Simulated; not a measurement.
## The 1T-MgBrI bilayer (AA) between two gates

How do the bands of the 1T-MgBrI bilayer (AA) follow a displacement field between two gates?

Calculated with an electronic-structure code; plane-wave DFT, r2SCAN-D4, built-in PAW.

**1. Starting point**

The cell holds 6 atoms: 2 I, 2 Mg and 2 Br. Its edges and angles: a = 4.040 Å, b = 4.040 Å, c = 47.569 Å, α = 90.0°, β = 90.0°, γ = 120.0°. Regions: layer 1: 1T-MgBrI, 3 atoms (1 I, 1 Mg and 1 Br); layer 2: 1T-MgBrI, 3 atoms (1 I, 1 Mg and 1 Br). Vacuum lies along c.

**2. Relaxing the slab**

The starting cell is a guess, so the in-plane lattice and the atoms are relaxed first, with the slab cut off from its images along the normal.

Contents of input.yaml:

```yaml
crystal:
  lattice:
    - [4.04, 0.0, 0.0]
    - [-2.02, 3.4987426313, 0.0]
    - [0.0, 0.0, 47.5691179227]
  atoms:
    - { symbol: I, position: [0.6666666667, 0.3333333333, 0.4130831274] }
    - { symbol: Mg, position: [0.0, 0.0, 0.4436860292] }
    - { symbol: Br, position: [0.3333333333, 0.6666666667, 0.4658391816] }
    - { symbol: I, position: [0.6666666667, 0.3333333333, 0.5341608184] }
    - { symbol: Mg, position: [0.0, 0.0, 0.5647637202] }
    - { symbol: Br, position: [0.3333333333, 0.6666666667, 0.5869168726] }
  periodic: [true, true, false]
kpoints:
  mp_grid: { grid: [12, 12, 1] }
hamiltonian:
  xc: r2scan
  dispersion: d4
scf:
  occupations: { method: fermi_dirac, width: 0.05 }
  convergence: { dr2_threshold: 1.0e-09 }
relax:
  f_tol: 0.004
  max_steps: 90
  cell: {}
output:
  write_potential: true
  write_density: true
  volumetric_format: npy
```

Started as:

```console
$ dft run input.yaml --threads 4 --pin off --max-ram 12288MiB --backend cpu --events-out ev --progress --plain --runs-dir out
```

Numbers of over 12 decimals in the logs are rounded to 6 here.

The program printed:

```text
Warning: relax.cell: scf.convergence.dr2_threshold = 1e-9 eV is looser than the 1.79769533802e-10 eV advised for a relaxation that steers and ends on the stress (1e-10 eV for each atom of the cell: 6, times the square of relax.cell.stress_2d_tol = 0.05 N/m over 18.3 Å (the atoms' height at the walk's start and 5 Å past either face), 2.737e-2 GPa, over a crystal's default 0.05). What an SCF threshold leaves in a stress goes as its square root, and in the free energy as the threshold itself, and one threshold admits the most on a small cell: [figures from the program's tests cut] Set scf.convergence.dr2_threshold to 1.79769533802e-10 eV or tighter. [rest of the remark cut]
Engine: dft, aarch64-unknown-linux-gnu
Pseudopotentials: kind: paw
Pseudopotential: I, paw, valence charge 17, recommended cutoff 500 eV (meta_gga), I.paw
Pseudopotential: Mg, paw, valence charge 10, recommended cutoff 500 eV (meta_gga), Mg.paw
Pseudopotential: Br, paw, valence charge 7, recommended cutoff 500 eV (meta_gga), Br.paw
Functional definition: r2SCAN
  parameter k0 = 0.174
  parameter k1 = 0.065
  parameter a1 = 4.9479
  exchange = r2scan_x(k0 = k0, k1 = k1, a1 = a1)
  correlation = r2scan_c
Crystal: 6 atoms, lattice volume = 672.386 Å³
Basis set: ecut = 500 eV, 17207 PW (Γ), exchange–correlation on 120×120×1440 points (64 copies of the dense FFT grid, shifted against one another)
Bands: 41, of which v1, the nominal top of the filled ones, is band 34 counted from 1 (33 counted from 0)
Symmetry: 6 space group operations
Space group: P3m1 (ITA 156), of the structure as read, at distance tolerance 8.8e-5 Å
k-points: 19 of 144 (time reversal used)
Non-local potential: I, projectors of the file, l = 0: 2, l = 1: 2, l = 2: 2, l = 3: 2
Non-local potential: Mg, projectors of the file, l = 0: 3, l = 1: 2, l = 2: 1
Non-local potential: Br, projectors of the file, l = 0: 2, l = 1: 2, l = 2: 2
PAW form: soft (Blöchl's): semilocal exchange-correlation on the pseudo side does not see the compensation charge
PAW frozen core: I, regenerated for the run's functional (the file was generated under x = pbe(κ = 0.804, μ = 0.219515), c = pbe(β = 0.066725))
PAW frozen core: Mg, regenerated for the run's functional (the file was generated under x = pbe(κ = 0.804, μ = 0.219515), c = pbe(β = 0.066725))
PAW frozen core: Br, regenerated for the run's functional (the file was generated under x = pbe(κ = 0.804, μ = 0.219515), c = pbe(β = 0.066725))
PAW one-centre angular grid: I, 590 points (default); XC on 160 Gauss nodes
PAW one-centre angular grid: Mg, 302 points (default); XC on 224 Gauss nodes
PAW one-centre angular grid: Br, 302 points (default); XC on 160 Gauss nodes
Initial density: superposition of atomic densities (neutral atoms: chi_scale 0, normalization atom), corrected by the library's trained network
Initial wavefunctions: pseudopotential atomic-orbital guess
Functional: x = r2scan, c = r2scan; τ floored in thin density (d = 2e-4 eV/Å³)
SCF iter   1: F=—  HF=-24502.238648 eV  |F-HF|=—  |Δ(HF+E_count)|=         —  Δρ=2.27e-3  dr2=4.50e-2  dr2_τ=1.74e-2  ethr=1.77e-3  ⟨swp⟩=23.3  Hψ=6356  notcnv=0  defer=4
preconditioner: auto → Resta (q_TF=auto, 1.862 Å⁻¹)  ε∞=1.5  [insulator: Δε(μ)=3.905 eV  Ē_g=11.517 eV  σ=0.050 eV  W_gap=1.00  n_scr=70 (ndim 8)  ℏωp=8.0 eV  f_vac=0.746  D(μ)=0.00/eV (n_scr^D=0)  ε∞_Penn≈1.5  vacuum switching on, ρ_ref=9.6e-3 e/Å³]
SCF iter   2: F=—  HF=-24502.356316 eV  |F-HF|=—  |Δ(HF+E_count)|=   1.18e-1  Δρ=1.05e-3  dr2=1.03e-2  dr2_τ=2.28e-4  ethr=6.61e-5  ⟨swp⟩=4.6  Hψ=2052  notcnv=0  defer=48
SCF iter   3: F=—  HF=-24502.355989 eV  |F-HF|=—  |Δ(HF+E_count)|=   3.28e-4  Δρ=4.76e-4  dr2=2.29e-3  dr2_τ=4.67e-5  ethr=1.52e-5  ⟨swp⟩=3.5  Hψ=1423  notcnv=0  defer=48
SCF iter   4: F=—  HF=-24502.356184 eV  |F-HF|=—  |Δ(HF+E_count)|=   1.95e-4  Δρ=1.24e-4  dr2=1.50e-4  dr2_τ=5.24e-6  ethr=3.37e-6  ⟨swp⟩=3.5  Hψ=1758  notcnv=0  defer=48
SCF iter   5: F=—  HF=-24502.356213 eV  |F-HF|=—  |Δ(HF+E_count)|=   2.96e-5  Δρ=3.87e-5  dr2=6.80e-6  dr2_τ=2.43e-7  ethr=2.20e-7  ⟨swp⟩=3.7  Hψ=1687  notcnv=0  defer=46
SCF iter   6: F=—  HF=-24502.356225 eV  |F-HF|=—  |Δ(HF+E_count)|=   1.12e-5  Δρ=9.40e-6  dr2=1.79e-6  dr2_τ=2.85e-8  ethr=1.00e-8  ⟨swp⟩=3.1  Hψ=1580  notcnv=0  defer=46
SCF iter   7: F=—  HF=-24502.356337 eV  |F-HF|=—  |Δ(HF+E_count)|=   1.13e-4  Δρ=2.68e-6  dr2=1.49e-7  dr2_τ=2.89e-9  ethr=2.63e-9  ⟨swp⟩=3.0  Hψ=1431  notcnv=0  defer=46
SCF iter   8: F=—  HF=-24502.356338 eV  |F-HF|=—  |Δ(HF+E_count)|=   9.36e-8  Δρ=9.28e-7  dr2=8.98e-9  dr2_τ=2.28e-10  ethr=2.19e-10  ⟨swp⟩=3.2  Hψ=1418  notcnv=0  defer=46
SCF iter   9: F=—  HF=-24502.356338 eV  |F-HF|=—  |Δ(HF+E_count)|=   4.82e-8  Δρ=4.56e-7  dr2=1.75e-9  dr2_τ=5.29e-11  ethr=1.47e-12  ⟨swp⟩=12.9  Hψ=5861  notcnv=0
SCF iter  10: F=-24502.356338 eV  HF=-24502.356338 eV  |F-HF|=2.76e-10  |Δ(HF+E_count)|=   3.22e-9  Δρ=9.23e-8  dr2=1.50e-10  dr2_τ=4.60e-12  ethr=1.47e-12  ⟨swp⟩=10.5  Hψ=4794  notcnv=0
SCF 1 converged in 10 iterations: F = -24502.356338 eV  dr2 = 1.50e-10
  greatest PAW one-centre occupation: 1.000 electrons in one spin orbital (limit 2), on the Mg atom at site 1 (counted from 0), in its partial waves of l = 0
relax step   1: F+E_penalty+E_count = -24502.35633757 eV  Δ(F+E_penalty+E_count) = +0.000e0 eV  max|allowed force component| = 2.319e0 eV/Å  Δτ_max = 0.0000 Å  P = +8.682 N/m  Ω = 672.386 Å³  fix = [c, alpha, beta]  reactions: c +0.000 N/m  (10 SCF iters, accepted)
Crystal: 6 atoms, lattice volume = 679.962 Å³
Basis set: ecut = 500 eV, 17375 PW (Γ), exchange–correlation on 120×120×1440 points (64 copies of the dense FFT grid, shifted against one another)
Initial density: handed on by an earlier stage of this run
Initial wavefunctions: those handed on with the density
iter 1 solved again at ethr=2.09e-4 eV; its pass at ethr=3.10e-3 eV (dr2=1.42e-1 eV) is discarded
SCF iter   1: F=—  HF=-24503.273078 eV  |F-HF|=—  |Δ(HF+E_count)|=         —  Δρ=3.21e-3  dr2=1.40e-1  dr2_τ=1.04e0  ethr=2.09e-4  ⟨swp⟩=3.4  Hψ=6042  notcnv=0
preconditioner: auto → Resta (q_TF=auto, 1.859 Å⁻¹)  ε∞=1.5  [insulator: Δε(μ)=3.752 eV  Ē_g=11.317 eV  σ=0.050 eV  W_gap=1.00  n_scr=70 (ndim 8)  ℏωp=8.1 eV  f_vac=0.739  D(μ)=0.00/eV (n_scr^D=0)  ε∞_Penn≈1.5  vacuum switching on, ρ_ref=9.3e-3 e/Å³]
SCF iter   2: F=—  HF=-24503.394755 eV  |F-HF|=—  |Δ(HF+E_count)|=   1.22e-1  Δρ=1.72e-3  dr2=2.67e-2  dr2_τ=7.14e-4  ethr=2.06e-4  ⟨swp⟩=7.0  Hψ=2014  notcnv=0  defer=8
[...]
relax step   4: F+E_penalty+E_count = -24503.65162650 eV  Δ(F+E_penalty+E_count) = -7.772e-2 eV  max|allowed force component| = 1.964e-1 eV/Å  Δτ_max = 0.1930 Å  P = -0.548 N/m  Ω = 678.447 Å³  energy of the carried Pulay correction = -2.590e-4 eV  fix = [c, alpha, beta]  reactions: c -0.000 N/m  (10 SCF iters, accepted)
[...]
relax step   5: F+E_penalty+E_count = -24503.67391482 eV  Δ(F+E_penalty+E_count) = -2.229e-2 eV  max|allowed force component| = 8.480e-2 eV/Å  Δτ_max = 0.1361 Å  P = -0.489 N/m  Ω = 672.519 Å³  energy of the carried Pulay correction = -5.722e-6 eV  fix = [c, alpha, beta]  reactions: c -0.000 N/m  (10 SCF iters, accepted)
[...]
relax step   6: F+E_penalty+E_count = -24503.67808773 eV  Δ(F+E_penalty+E_count) = -4.173e-3 eV  max|allowed force component| = 2.348e-2 eV/Å  Δτ_max = 0.0601 Å  P = -0.245 N/m  Ω = 667.918 Å³  energy of the carried Pulay correction = +1.924e-4 eV  fix = [c, alpha, beta]  reactions: c -0.000 N/m  (9 SCF iters, accepted)
[...]
relax step   7: F+E_penalty+E_count = -24503.67877531 eV  Δ(F+E_penalty+E_count) = -6.876e-4 eV  max|allowed force component| = 5.547e-3 eV/Å  Δτ_max = 0.0076 Å  P = -0.037 N/m  Ω = 665.232 Å³  energy of the carried Pulay correction = +3.087e-4 eV  fix = [c, alpha, beta]  reactions: c -0.000 N/m  (8 SCF iters, accepted)
[...]
relax step   8: F+E_penalty+E_count = -24503.67882480 eV  Δ(F+E_penalty+E_count) = -4.949e-5 eV  max|allowed force component| = 2.882e-3 eV/Å  Δτ_max = 0.0058 Å  P = -0.015 N/m  Ω = 664.704 Å³  energy of the carried Pulay correction = +3.316e-4 eV  fix = [c, alpha, beta]  reactions: c -0.000 N/m  (8 SCF iters, accepted)
Initial wavefunctions: pseudopotential atomic-orbital guess (no wavefunctions were taken with the density)
iter 1 solved again at ethr=1.10e-5 eV; its pass at ethr=3.10e-3 eV (dr2=7.47e-3 eV) is discarded
SCF iter   1: F=—  HF=-24503.678398 eV  |F-HF|=—  |Δ(HF+E_count)|=         —  Δρ=6.29e-6  dr2=5.71e-8  dr2_τ=1.11e-7  ethr=1.10e-5  ⟨swp⟩=4.7  Hψ=8142  notcnv=0
eigensolver tolerance schedule: the retry pair's looser diagonalisation over-reported the residual by 130707.41 of it (diagonalisation noise at an unbounded share of the residual, at the tolerance the schedule requests for it); recorded, not acted on — ethr = c·dr2/N_el stays at c = 1.0e-1
preconditioner: auto → Resta (q_TF=auto, 1.866 Å⁻¹)  ε∞=1.5  [insulator: Δε(μ)=4.171 eV  Ē_g=11.299 eV  σ=0.050 eV  W_gap=1.00  n_scr=70 (ndim 8)  ℏωp=8.1 eV  f_vac=0.716  D(μ)=0.00/eV (n_scr^D=0)  ε∞_Penn≈1.5  vacuum switching on, ρ_ref=9.3e-3 e/Å³]
SCF iter   2: F=—  HF=-24503.678498 eV  |F-HF|=—  |Δ(HF+E_count)|=   1.01e-4  Δρ=3.27e-6  dr2=5.69e-8  dr2_τ=1.11e-8  ethr=8.40e-11  ⟨swp⟩=7.2  Hψ=3325  notcnv=0
SCF iter   3: F=—  HF=-24503.678498 eV  |F-HF|=—  |Δ(HF+E_count)|=   1.32e-8  Δρ=2.16e-6  dr2=4.52e-9  dr2_τ=4.40e-9  ethr=8.37e-11  ⟨swp⟩=2.3  Hψ=970  notcnv=0
SCF iter   4: F=-24503.678498 eV  HF=-24503.678498 eV  |F-HF|=1.40e-9  |Δ(HF+E_count)|=   2.34e-8  Δρ=5.46e-7  dr2=4.62e-10  dr2_τ=2.62e-10  ethr=1.47e-12  ⟨swp⟩=19.0  Hψ=7383  notcnv=0
SCF 9 converged in 4 iterations: F = -24503.678498 eV  dr2 = 4.62e-10
relax step   9: F+E_penalty+E_count = -24503.67849848 eV  Δ(F+E_penalty+E_count) = +3.263e-4 eV  max|allowed force component| = 2.871e-3 eV/Å  Δτ_max = 0.0000 Å  P = -0.016 N/m  Ω = 664.704 Å³  fix = [c, alpha, beta]  reactions: c -0.000 N/m  stress off target by 1.60e-2 N/m on what of the cell is left free  SCF on the basis re-selected at this cell (its energy is not comparable with the rows above)  (4 SCF iters)
basis re-selected at this cell: Δ(F+E_penalty+E_count) = +3.263e-4 eV, ΔP = -0.001 N/m vs the last step (what re-selecting the basis moved, of the pressure what is left beyond the Pulay correction that the steps carried, after the strain that the cell walked since its last selection, with what the two solves' SCF thresholds leave and, on support functions, any second-order correction that the steps lacked; it is no m [...]
WARN: The output density's exchange-correlation potential varies sharply where the density is thin. Do not read a vacuum level from v_tot or v_xc, or from such a field of the output density. On a cell that repeats whose density bears no net charge and no dipole along the vacuum's axis use v_es (v_loc + v_h of the components); under efield.dipole_correction with no amplitude use v_es + v_field, which holds any externa [...]
SCF converged after 4 iterations
Free energy (F): -24503.678498 eV
Harris-Foulkes:  -24503.678498 eV  (|F-HF|=1.40e-9)
Internal energy: -24503.678498 eV  (E = F + TS)
E sigma→0 (E₀):  -24503.678498 eV
Fermi energy:    -4.397298 eV
--- Per-component energies (eV) ---
  E_band       = -2324.348889
  E_kinetic    = 798.166966
  E_local      = -240713.272736  (includes V_loc(G=0)·N_el)
  E_nonlocal   = 150.696995
  E_hartree    = 119481.708009
  E_xc         = -798.994074
  E_vxc        = -588.976979  (∫ρ·V_xc dr)
  E_paw        = -14812.648680  (= ΣΔE_a)
  E_vpaw       = -967.575499  (= ΣTr[D̂ρ^β])
  E_aug_tail   = -0.000064  (compensation charges beyond the density's cutoff)
  E_vtau       = 33.195626  (kinetic-family band-sum trace: ∫τ·v_τ [+ j·A + Jᵃ·Aᵃ] dr)
  E_ewald      = 111391.342711
  E_disp       = -0.454927  (pairwise vdW)
  E_core_change = -0.222698  (= ΣΔE_core)
  E_smearing   = -0.000000  (= −TS)
  E_closure    = -0.000000  (closes the sum)
  Σ components = -24503.678498   (vs F -24503.678498, Δ=0.00e0)
--- Forces (eV/Å), atoms counted from 1 ---
  atom   1  I      0.00000000    -0.00000000     0.00223312
  atom   2  Mg    -0.00000000    -0.00000000     0.00050433
  atom   3  Br    -0.00000000     0.00000000    -0.00287067
  atom   4  I      0.00000000    -0.00000000     0.00072139
  atom   5  Mg     0.00000000    -0.00000000     0.00072110
  atom   6  Br     0.00000000     0.00000000    -0.00130502
  max |Σ_I F_I| component: 4.24e-6 eV/Å
--- 2D stress c σ (N/m, compression-positive) ---
       -0.015963      -0.000000      -0.000000
        0.000000      -0.015963       0.000000
       -0.000000       0.000000      -0.000000
  P = ½ c Tr σ = -0.0160 N/m
--- Band table (eV; the first three rows and the last of 19) ---
  k-point 0: bands = [... 30 lower, -6.5448, -6.5448, -6.5309, -6.5309, -2.3595, -1.8855 (-1.8855°), -0.7503 (-0.7503°), -0.6503 (-0.6503°), ... 3 higher]
  k-point 1: bands = [... 30 lower, -6.8421, -6.8240, -6.6038, -6.5868, -2.1059, -1.6761 (-1.6761°), -0.4525 (-0.4525°), -0.3628 (-0.3628°), ... 3 higher]
  k-point 2: bands = [... 30 lower, -7.4691, -7.3222, -6.7578, -6.7318, -1.5482 (-1.5482°), -1.2741 (-1.2741°), -0.2321 (-0.2321°), -0.1650 (-0.1651°), ... 3 higher]
  k-point 18: bands = [... 30 lower, -8.1948, -7.8970, -7.7552, -7.5169, -1.4136, -1.0130, 0.1884, 0.7703, ... 3 higher]
  ° read free of the cell's end (the report's vacuum.weakly_bound_levels)
--- Relaxed structure (8 steps of the walk, 8 accepted, 1 SCFs on fresh bases) ---
  F+E_penalty+E_count = -24503.67849848 eV   max|allowed force component| = 2.871e-3 eV/Å   (the final SCF, on the basis selected at the relaxed cell)
  cell:  # Å, volume = 664.7037 Å³
    - [4.016855, 0.0, 0]
    - [-2.008428, 3.478699, 0]
    - [0, 0, 47.5691179227]
  atoms:
    - { symbol: I, position: [0.666667, 0.333333, 0.397285] }
    - { symbol: Mg, position: [-1.7937167885012208e-17, -5.124905110003485e-18, 0.433500] }
    - { symbol: Br, position: [0.333333, 0.666667, 0.463599] }
    - { symbol: I, position: [0.666667, 0.333333, 0.537165] }
    - { symbol: Mg, position: [1.517126654907415e-17, 4.334647585449758e-18, 0.573379] }
    - { symbol: Br, position: [0.333333, 0.666667, 0.603521] }
```

The job ended after 4.2 min (4 threads of Arm Neoverse V2, shared host; peak memory 2.2 GiB).

Step by step:

```tsv
step	energy less that of the first step (eV)	largest force component (eV/Å)	volume (Å³)
1	0.0000	2.3185	672.39
2	-1.0363	0.8734	679.96
3	-1.2176	0.3979	681.79
4	-1.2953	0.1964	678.45
5	-1.3176	0.0848	672.52
6	-1.3217	0.0235	667.92
7	-1.3224	0.0055	665.23
8	-1.3225	0.0029	664.70
9*	-1.3222	0.0029	664.70
```

Relaxation steps marked * repeat the geometry before them on a plane-wave basis chosen anew for their cell, so energy and pressure can jump there.

Forces are held to the 6 operations that the run works with; a distortion that breaks them can't arise in this run.

```tsv
cell as run	before	after	change
a (Å)	4.040	4.017	-0.6 %
b (Å)	4.040	4.017	-0.6 %
```

The atoms that moved most (Å, along periodic axes as changes of fractional coordinates times the final cell, across vacuum about the mean position):

```tsv
atom	dx	dy	dz	length
Br6	0.000	0.000	0.790	0.790
I1	0.000	0.000	-0.751	0.751
Mg2	0.000	0.000	-0.485	0.485
Mg5	0.000	0.000	0.410	0.410
I4	0.000	0.000	0.143	0.143
Br3	0.000	0.000	-0.107	0.107
```

The relaxed structure:

```xyz
6
Lattice="4.0169 0.0000 0.0000 -2.0084 3.4787 0.0000 0.0000 0.0000 47.5691" Properties=species:S:1:pos:R:3
I     2.0084    1.1596   18.8985
Mg    0.0000    0.0000   20.6212
Br    0.0000    2.3191   22.0530
I     2.0084    1.1596   25.5525
Mg    0.0000    0.0000   27.2751
Br    0.0000    2.3191   28.7089
```

This step gave:

- gap on the k-mesh: 4.171 eV

The lattice constant a goes from 4.040 to 4.017 Å.

(Continued in part 2 of 3.)

[Logs are printed without paths, hosts, clocks, repeated set-up lines and the standing remarks that a program may print on its own settings, such as how far it seeks lower states.]

[Hosts, paths, dates, database ids (printed as entryN), source tags and the programs' standing remarks are cut or masked in the printed files.]

[Maps of the electrostatic potential energy from the program leave out the sawtooth potential of an applied field or a dipole correction, so their vacuum need not be flat; planar profiles and work functions include it.]
